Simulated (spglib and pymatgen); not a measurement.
Space group P-62m (No. 189); a = b = 5.6093 Å, c = 10.3329 Å, α = β = 90.00°, γ = 120.00°

```csv
atom,site,symmetry,x,y,z
In,1a,-62m,0.0000,0.0000,0.0000
In,2d,-6..,0.3333,0.6667,0.5000
In,2e,3.m,0.0000,0.0000,0.3429
B,4h,3..,0.3333,0.6667,0.1468
Ir,6i,..m,0.5239,0.5239,0.2758
Ir,3f,m2m,0.0000,0.4784,0.0000
```

Task: How many optical modes are there at Γ, of which symmetry, and which show in IR and Raman spectra?

Result: Point group -6m2, 18 atoms in the primitive cell, 54 modes. Γ = 5A1' + 3A2' + 11E' + 3A1'' + 7A2'' + 7E''. Acoustic: E' + A2''. IR active: 10E' + 6A2''. Raman active: 5A1' + 10E' + 7E''. Silent: 3A2' + 3A1''. (Labels as in phonopy's character tables, standard setting.)

Task: Can this crystal be polar, piezoelectric or chiral, and how many independent tensor components has it?

Result: 
```
Property                                                                               Result
------------------------  -------------------------------------------------------------------
Point group                                                                              -6m2
Centre of inversion                                                                        no
Chiral (Sohncke) group                                                                     no
Spontaneous polarisation                                                            forbidden
Dielectric tensor                                       2 independent; non-zero ε11, ε22, ε33
Piezoelectric tensor                                    1 independent; non-zero d11, d12, d26
Elastic tensor            5 independent; non-zero C11, C12, C13, C22, C23, C33, C44, C55, C66
```

(Cartesian frame: a along x, b in the xy plane; Voigt indices.)

Coordinates from mp-570692 of the Materials Project (computed, not measured). Worked out with spglib and pymatgen to 0.01 Å.
